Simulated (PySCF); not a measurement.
Gas-phase reaction: Al(CH₃)₃ + AlCH₃ = Al₂H₆ + C₄H₆ (butadiene)

Method: PySCF energies plus ideal-gas RRHO corrections (1 bar). † marks an energy on the PBE0/def2-TZVP geometry and frequencies; other levels use their own. 6-31G* has spherical d functions here. All species are closed-shell singlets. B3LYP is the form with VWN-RPA correlation. Methyl groups turn as free rotors in Al(CH₃)₃. AlCH₃, Al₂H₆: computed as isolated molecules; such fragments, hydroxides, amides, oligomers or adducts are transient or little studied in the gas. The harmonic model lacks anharmonicity and excited electronic states, which grow with temperature; levels with a mode under 35 cm⁻¹ are left out. Internal rotation in C₄H₆ (butadiene) is treated as a harmonic vibration of one conformer, which makes the entropy rough.

ΔH° and ΔS° at 298 K: B3LYP/def2-TZVP† 97 kJ, -36 J/K; HF/6-31G* 90 kJ, -35 J/K; M06-2X/def2-TZVP† 139 kJ, -36 J/K.

Q: With the heat capacities included, give log10 K (1 bar) at 500, 1400, 1800, 2000, 2500 K from B3LYP/def2-TZVP†, HF/6-31G*, M06-2X/def2-TZVP†.

A: 
```csv
T (K),B3LYP/def2-TZVP†,HF/6-31G*,M06-2X/def2-TZVP†
500,-12.0,-11.3,-16.4
1400,-5.0,-4.7,-6.6
1800,-4.0,-3.7,-5.3
2000,-3.7,-3.4,-4.8
2500,-2.9,-2.7,-3.8
```
